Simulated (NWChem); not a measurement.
```tsv
	SMILES	formula	geometry optimised at
A	F[SiH2]C[SiH](Cl)Cl	CH5Cl2FSi2	PBE0/def2-SVP
B	C1C=N[SiH](N)N=1	C2H5N3Si	B3LYP/6-31G* (spherical d)
C	N#C/C=N/[SiH2]N	C2H5N3Si	B3LYP/6-31G* (spherical d)
D	C[Si@@H](Cl)[Si@@H](F)Cl	CH5Cl2FSi2	PBE0/def2-SVP
```

**Question.** Rank by dipole moment, lowest first, as NWChem gives it at TPSSh/def2-TZVP. Flexible species stand in one conformer each, which need not be the lowest.

**Answer.** A (0.63 D), B (1.31 D), D (2.98 D), C (3.83 D)
